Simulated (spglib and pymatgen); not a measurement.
```cif
data_Cu2F4O6W2
_chemical_formula_sum 'Cu2 W2 O6 F4'
_space_group_name_H-M_alt 'P21/m'
_space_group_IT_number 11
_space_group_name_Hall '-P 2yb'
_cell_length_a 3.78480
_cell_length_b 9.81154
_cell_length_c 5.28485
_cell_angle_alpha 90.000
_cell_angle_beta 105.731
_cell_angle_gamma 90.000
loop_
_atom_site_label
_atom_site_type_symbol
_atom_site_symmetry_multiplicity
_atom_site_Wyckoff_symbol
_atom_site_fract_x
_atom_site_fract_y
_atom_site_fract_z
_atom_site_occupancy
Cu1 Cu 2 c 0.00000 0.00000 0.50000 1
W1 W 2 e 0.20810 0.75000 0.02744 1
O1 O 4 f 0.87964 0.10915 0.19819 1
O2 O 2 e 0.26534 0.25000 0.89821 1
F1 F 4 f 0.33265 0.61198 0.34831 1
```

Task: Do the factor-group analysis of the Γ-point phonons.

Result: Point group 2/m, 14 atoms in the primitive cell, 42 modes. Γ = 10Ag + 8Bg + 11Au + 13Bu. Acoustic: Au + 2Bu. IR active: 10Au + 11Bu. Raman active: 10Ag + 8Bg. Silent: none. (Labels as in phonopy's character tables, standard setting.)

The structure is the DFT-relaxed one (GGA, GGA+U or r2SCAN) of Materials Project entry mp-555219. Worked out with spglib and pymatgen to 0.01 Å.
